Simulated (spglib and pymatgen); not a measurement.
Space group I4mm (No. 107); a = 3.858 Å, b = 3.858 Å, c = 12.602 Å, α = 90.00°, β = 90.00°, γ = 90.00°

```tsv
atom	site	symmetry	x	y	z
Sr	2a	4mm	0.0000	0.0000	0.6414
La	2a	4mm	0.0000	0.0000	0.3585
Co	2a	4mm	0.0000	0.0000	0.0029
O	4b	2mm.	0.0000	0.5000	0.4943
O	2a	4mm	0.0000	0.0000	0.8365
O	2a	4mm	0.0000	0.0000	0.1722
```

The cell is strained by +2 % along [100]; perpendicular directions and fractional coordinates are kept.

Which space group has the crystal after this change?

Orthorhombic, point group mm2 (order 4, from 8), Pearson symbol oI14. Geometry alone; nothing is said of energy. Sites in one of the equivalent settings:

Space group Imm2 (No. 44); a = 3.8576 Å, b = 3.9348 Å, c = 12.6016 Å, α = β = γ = 90.00°

| atom | site | symmetry | x | y | z |
|---|---|---|---|---|---|
| Sr | 2a | mm2 | 0.0000 | 0.0000 | 0.3586 |
| La | 2a | mm2 | 0.0000 | 0.0000 | 0.6415 |
| Co | 2a | mm2 | 0.0000 | 0.0000 | 0.9971 |
| O | 2b | mm2 | 0.0000 | 0.5000 | 0.0057 |
| O | 2b | mm2 | 0.5000 | 0.0000 | 0.0057 |
| O | 2a | mm2 | 0.0000 | 0.0000 | 0.1635 |
| O | 2a | mm2 | 0.0000 | 0.0000 | 0.8278 |

Structure: Materials Project mp-1218161, relaxed with DFT. Worked out with spglib and pymatgen to 0.01 Å.
